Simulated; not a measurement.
# SrHgGeSe4 (Ama2): the dielectric response by several routes, part 2 of 2

Aim: the electronic dielectric constant of SrHgGeSe4 (Ama2) by perturbation theory, a sum over states and the RPA step of G0W0.

Linear response on PBE, plane waves, PAW. Known limits of the many-body steps: not at the basis limit; no spin-orbit coupling; coarse k mesh.

So far. Step 2 (Response to a homogeneous field): One over ε∞ averages 0.13, well under the quarter of exact exchange in PBE0, which by this rule of thumb may open the gap too far.

### 3. Independent-particle spectrum

The independent-particle spectrum shows where the oscillator strength lies, before excitons and local fields.

This step: independent-particle optics on PBE, plane waves, PAW; PAW set soft_1.

File input.yaml:

```yaml
crystal:
  lattice:
    - [10.8375, 0.0, 0.0]
    - [0.0, 5.3728, 3.31885]
    - [0.0, -5.3728, 3.31885]
  atoms:
    - { symbol: Sr, position: [0.0, 0.2560433466, 0.2560433466] }
    - { symbol: Sr, position: [0.5, 0.2560433466, 0.2560433466] }
    - { symbol: Ge, position: [0.25, 0.9567885199, 0.5195787844] }
    - { symbol: Ge, position: [0.75, 0.5195787844, 0.9567885199] }
    - { symbol: Hg, position: [0.25, 0.5280692319, 0.8556187453] }
    - { symbol: Hg, position: [0.75, 0.8556187453, 0.5280692319] }
    - { symbol: Se, position: [0.0730524407, 0.1828143308, 0.7237791204] }
    - { symbol: Se, position: [0.9269475593, 0.7237791204, 0.1828143308] }
    - { symbol: Se, position: [0.4269475593, 0.1828143308, 0.7237791204] }
    - { symbol: Se, position: [0.5730524407, 0.7237791204, 0.1828143308] }
    - { symbol: Se, position: [0.25, 0.9728837483, 0.1441951116] }
    - { symbol: Se, position: [0.75, 0.1441951116, 0.9728837483] }
    - { symbol: Se, position: [0.25, 0.5501429265, 0.4178893364] }
    - { symbol: Se, position: [0.75, 0.4178893364, 0.5501429265] }
kpoints:
  mp_grid: { grid: [2, 4, 4] }
hamiltonian:
  xc: pbe
  pseudopotentials: { kind: paw, paw: { folder: soft_1 } }
scf:
  occupations: { method: fixed }
  n_extra_bands: 264
output:
  optics: { e_range: [0, 25], de: 0.1, sigma: 0.2 }
```

On the command line:

```console
> dft run input.yaml --threads 2 --pin off --max-ram 92160MiB --backend cuda --events-out ev --progress --plain --runs-dir out --devices 1 --max-vram 13GiB
```

Numbers of over 12 decimals in the logs are rounded to 6 here.

The log of the run:

```text
[...]
GPUs: using 1 of 1 available (devices: 1).
[...]
GPU FFT provider: cuFFT
GPU libraries: cuBLAS 13.8.2, cuFFT 12.4.0, cuSOLVER 12.3.4
Crystal: 14 atoms, lattice volume = 386.498 Å³
Basis set: ecut = 420 eV, 7535 PW (Γ)
Bands: 372, of which v1, the nominal top of the filled ones, is band 108 counted from 1 (107 counted from 0)
Symmetry: 4 space group operations
[...]
k-points: 14 of 32 (time reversal used)
[...]
GPU buffer pool allocated for 151875 grid points (all kernels)
[...]
SCF iter   1: F=—  HF=-87077.268503 eV  |F-HF|=—  |Δ(HF+E_count)|=         —  Δρ=4.08e-2  dr2=1.18e1  ethr=3.10e-3  ⟨swp⟩=4.0  Hψ=17916  notcnv=0  defer=3611
[...]
SCF iter  14: F=-87073.125933 eV  HF=-87073.125933 eV  |F-HF|=2.91e-11  |Δ(HF+E_count)|=  1.75e-10  Δρ=4.09e-8  dr2=9.97e-12  ethr=1.00e-12  ⟨swp⟩=13.9  Hψ=47882  notcnv=0
SCF 1 converged in 14 iterations: F = -87073.125933 eV  dr2 = 9.97e-12
[...]
Optics k sum: 0 of 14 k-points
Optics k sum: 1 of 14 k-points
[...]
Optics k sum: 14 of 14 k-points
[...]
SCF converged after 14 iterations
Free energy (F): -87073.125933 eV
[...]
Internal energy: -87073.125933 eV  (E = F + TS)
E sigma→0 (E₀):  -87073.125933 eV
Fermi energy:    7.345582 eV
[...]
--- Band table (eV; the first three rows and the last of 14) ---
  k-point 0: bands = [... 104 lower, 6.7826, 6.8014, 6.8800, 6.9265, 8.7161, 9.2278, 9.6713, 10.1798, ... 260 higher]
  k-point 1: bands = [... 104 lower, 6.4175, 6.6322, 6.7617, 6.9232, 8.6039, 9.3892, 9.7505, 10.2206, ... 260 higher]
  k-point 2: bands = [... 104 lower, 6.3774, 6.6323, 6.6963, 6.7484, 8.7042, 9.3255, 9.4417, 10.0280, ... 260 higher]
  k-point 13: bands = [... 104 lower, 6.5275, 6.5275, 7.1981, 7.1981, 9.0328, 9.0328, 10.0680, 10.0680, ... 260 higher]
```

It took 79 s on 1 × NVIDIA H100 80GB HBM3 (shared by 6 runs) with 2 threads of AMD EPYC 7R13 (Zen 3), shared host; peak memory 5 GiB; 99 s of CPU time.

Numbers from this step:

- ε∞ without local fields (xx, yy, zz): 7.980, 8.506, 10.58
- electrons in the f-sum (xx, yy, zz): 111.7, 111.8, 111.9
- bands in the explicit sum (the static value is completed to all bands): 372

The sum gives ε∞ = 7.98, 8.51 and 10.58 without local fields.

Independent particles, no local fields, Gaussian width 0.2 eV. The ε₂ by photon energy; read off at these points:

```csv
photon energy (eV),xx,yy,zz
0.50,0,0,0
1.00,0.00151,6.9e-4,4.6e-4
1.50,0.466,0.0586,0.130
2.00,3.46,2.92,5.24
2.50,4.96,7.43,13.0
3.00,7.07,9.23,15.9
3.10,7.50,9.25,15.5
3.20,7.68,9.23,14.8
3.50,4.71,6.83,11.5
4.00,4.37,4.64,7.92
4.50,8.44,7.62,8.41
5.00,8.78,10.2,9.76
5.20,8.95,10.7,10.7
5.30,9.13,10.6,10.8
5.40,9.26,10.4,10.4
5.50,9.24,10.2,9.80
6.00,8.34,9.34,7.34
6.50,7.48,7.09,5.65
7.00,6.34,5.83,4.57
7.50,5.18,4.11,3.52
8.00,4.34,3.14,3.13
8.50,3.67,2.69,2.74
9.00,3.43,2.55,2.60
9.50,2.79,2.48,2.32
10.00,2.69,2.09,2.00
10.50,2.16,2.06,1.72
11.00,1.86,2.03,1.61
11.50,1.52,1.71,1.29
12.00,1.17,1.36,1.12
12.50,1.05,1.10,0.954
13.00,0.891,0.931,0.822
13.50,0.832,0.864,0.788
14.00,0.721,0.757,0.783
14.50,0.638,0.689,0.679
15.00,0.541,0.609,0.618
15.50,0.476,0.513,0.541
16.00,0.482,0.458,0.509
16.50,0.449,0.467,0.468
17.00,0.422,0.461,0.450
17.50,0.404,0.423,0.404
18.00,0.401,0.430,0.399
18.50,0.410,0.417,0.355
19.00,0.373,0.397,0.338
19.50,0.361,0.382,0.340
20.00,0.381,0.428,0.388
20.50,0.531,0.501,0.791
21.00,0.638,0.679,0.984
21.50,1.00,1.09,0.885
22.00,0.813,1.16,0.996
22.50,0.806,0.970,0.912
23.00,0.816,0.822,0.791
23.50,0.694,0.502,0.444
24.00,0.585,0.415,0.378
24.50,0.420,0.337,0.340
25.00,0.356,0.306,0.324
```

The loss function has structure finer than the step of the table below, so its rows give means over 0.5 eV, whole bins alone (the curve runs from 0 to 25 eV). Peaks (eV: height): xx 15.50: 2.05, 24.50: 1.77; yy 15.70: 1.96, 23.60: 1.98; zz 15.60: 1.78, 23.50: 2.06.

Independent particles, no local fields, Gaussian width 0.2 eV. The loss function by photon energy; means over each step:

```csv
photon energy (eV),xx,yy,zz
1.0,1.6e-4,1.5e-5,1.5e-5
1.5,0.00587,0.00116,0.00134
2.0,0.0268,0.0158,0.0144
2.5,0.0416,0.0394,0.0329
3.0,0.0624,0.0654,0.0523
3.5,0.0967,0.109,0.0867
4.0,0.0543,0.0774,0.114
4.5,0.0671,0.0697,0.102
5.0,0.0863,0.0762,0.0945
5.5,0.0990,0.0936,0.102
6.0,0.118,0.108,0.127
6.5,0.134,0.132,0.154
7.0,0.154,0.150,0.175
7.5,0.182,0.188,0.222
8.0,0.212,0.245,0.264
8.5,0.242,0.311,0.305
9.0,0.260,0.353,0.325
9.5,0.300,0.370,0.356
10.0,0.321,0.418,0.386
10.5,0.348,0.454,0.466
11.0,0.394,0.445,0.499
11.5,0.441,0.475,0.572
12.0,0.558,0.553,0.688
12.5,0.689,0.702,0.850
13.0,0.867,0.888,1.07
13.5,1.03,1.06,1.22
14.0,1.21,1.22,1.26
14.5,1.49,1.42,1.45
15.0,1.82,1.63,1.62
15.5,2.01,1.90,1.77
16.0,1.83,1.85,1.74
16.5,1.71,1.53,1.61
17.0,1.49,1.39,1.47
17.5,1.27,1.21,1.28
18.0,1.03,1.02,1.08
18.5,0.966,0.927,0.898
19.0,0.784,0.764,0.658
19.5,0.666,0.647,0.532
20.0,0.480,0.505,0.375
20.5,0.534,0.484,0.472
21.0,0.472,0.439,0.585
21.5,0.660,0.566,0.804
22.0,0.810,0.706,0.768
22.5,0.871,0.933,0.957
23.0,0.944,1.19,1.24
23.5,1.19,1.80,1.90
24.0,1.44,1.70,1.61
24.5,1.69,1.58,1.45
```

### 4. RPA screening from the G0W0 run

G0W0 replaces the xc potential by the self-energy, built once from these orbitals. Only a window of levels is corrected, while the sums run over the empty bands that the input names. This step takes PAW set soft_1 files.

This step: G0W0 on PBE, plane waves, PAW; PAW set soft_1.

Edit input.yaml of step 3 so:

```diff
@@ -21,3 +21,3 @@
 kpoints:
-  mp_grid: { grid: [2, 4, 4] }
+  mp_grid: { grid: [2, 2, 2] }
 hamiltonian:
@@ -27,4 +27,7 @@
   occupations: { method: fixed }
-  n_extra_bands: 264
-output:
-  optics: { e_range: [0, 25], de: 0.1, sigma: 0.2 }
+gw:
+  n_empty_bands: 877
+  ecut_chi: 100.0
+  qp_bands: [v4, c4]
+  qp_kpoints: band_edges
+  screening: { model: contour_deformation }
```

The log of the run:

```text
GPUs: using 1 of 1 available (devices: 1).
[...]
GPU FFT provider: cuFFT
GPU libraries: cuBLAS 13.8.2, cuFFT 12.4.0, cuSOLVER 12.3.4
Crystal: 14 atoms, lattice volume = 386.498 Å³
Basis set: ecut = 420 eV, 7535 PW (Γ)
Bands: 130, of which v1, the nominal top of the filled ones, is band 108 counted from 1 (107 counted from 0)
Symmetry: 4 space group operations
[...]
k-points: 6 of 8
[...]
0   112     10.1852   -11.2708    -3.9299   -15.6216  0.7331    10.6122    10.6061  root
[...]
5   109      9.0400   -10.7787    -3.4214   -14.5211  0.7575     9.3635     9.3610  root
     5   110      9.0400   -10.7787    -3.4214   -14.5211  0.7575     9.3635     9.3610  root
     5   111     10.0635   -10.4477    -3.7964   -14.5975  0.7569    10.4204    10.4169  root
     5   112     10.0635   -10.4477    -3.7964   -14.5975  0.7569    10.4204    10.4169  root
[key lines of the parts left out:]
SCF converged after 11 iterations
Free energy (F): -87073.106208 eV
Fermi energy:    7.327226 eV
```

Elapsed: 34 s, on 1 × NVIDIA H100 80GB HBM3 (shared by 6 runs) with 2 threads; peak memory 3 GiB; 53 s of CPU time.

This step gave:

| Quantity | Value |
| --- | --- |
| bands summed | 985 |
| RPA ε∞ on this mesh (eigenvalues) | 6.670, 7.538, 10.44 |
| plane waves in the screening matrix | 889 |
| G0W0 gap on the mesh | 1.915 eV |
| k of the valence top | 0, -0.5, -0.5 |
| k of the conduction bottom | 0, -0.5, -0.5 |
| starting gap on the mesh | 1.121 eV |
| least direct G0W0 gap on the computed points | 1.915 eV |

The gap on the mesh goes from 1.12 eV to 1.92 eV, a correction of +0.79 eV. Between the two edge states, bare exchange in place of the xc potential would open the gap by 5.99 eV, and correlation takes back 5.20 eV.

Mean over the mesh in bins of 0.25 1/Å. Static inverse dielectric function, diagonal against length of q+G:

```csv
length of q+G (Å⁻¹),"static inverse dielectric function, diagonal"
0.29,0.184
0.57,0.229
0.73,0.273
1.04,0.375
1.24,0.433
1.53,0.524
1.76,0.588
2.03,0.656
2.26,0.706
2.50,0.748
2.74,0.785
3.01,0.819
3.25,0.846
3.51,0.872
3.75,0.894
4.01,0.915
4.25,0.931
4.51,0.945
4.76,0.957
5.01,0.966
```

### 5. The values together

Times are wall times on 1 × NVIDIA H100 80GB HBM3 (shared by 6 runs) with 2 threads of AMD EPYC 7R13 (Zen 3), shared host, good to a factor of about two.

| method | mesh | ε∞, low | middle | high | mean | time |
| --- | --- | --- | --- | --- | --- | --- |
| perturbation theory (local fields and xc kernel) | 2×4×4 (response on 600 points) | 6.55 | 7.65 | 9.87 | 8.03 | 7 min |
| sum over states (no local fields) | 2×4×4 | 7.98 | 8.51 | 10.58 | 9.02 | 79 s |
| RPA with local fields, on the GW mesh | 2×2×2 | 6.67 | 7.54 | 10.44 | 8.22 | 34 s |

### 6. Summary of results

```json
{
 "perturbation theory (local fields and xc kernel)": "6.55, 7.65, 9.87",
 "sum over states (no local fields)": "7.98, 8.51, 10.58",
 "RPA with local fields, on the GW mesh": "6.67, 7.54, 10.44"
}
```

What this shows: Mean Born effective charge: Sr1 2.66, Ge3 2.73, Hg5 2.54, Se7 -1.97, Se11 -2.00, Se13 -2.00 e. Distinct peaks of the ε₂ (xx) stand at 3.2 and 5.4 eV; the one at 5.4 eV is strongest. Distinct peaks of the loss function (xx) stand at 15.5 and 24.5 eV; the one at 15.5 eV is strongest. The sum without local fields gives 9.02 in the mean against 8.03 by perturbation theory; local fields lower ε∞ and the xc kernel gives part of it back, though the sum also carries the error of its own mesh. The RPA values on the 2×2×2 mesh average 1.02 times those of perturbation theory (means 8.22 and 8.03, which can hide unlike anisotropies). Without the xc kernel RPA should lie a little lower; it lies higher here. Perturbation theory sums its response on a denser mesh of its own, so the coarser sum of the GW run is the likely cause. Ions are clamped, so the lattice part of the static constant is not in these numbers.

[Paths, hosts, dates, memory and timing lines, banners, echoed tables and standing remarks are left out of the program output.]

[Logs are printed without paths, hosts, clocks, repeated set-up lines and the standing remarks that a program may print on its own settings, such as how far it seeks lower states.]

[Runs of the session that timed out or met a known fault of the program may be left out.]

[Cells called generated may have been cut or substituted from an entry of the Crystallography Open Database or the Materials Project.]

[Hosts, paths, dates, database ids (printed as entryN), source tags and the programs' standing remarks are cut or masked in the printed files.]
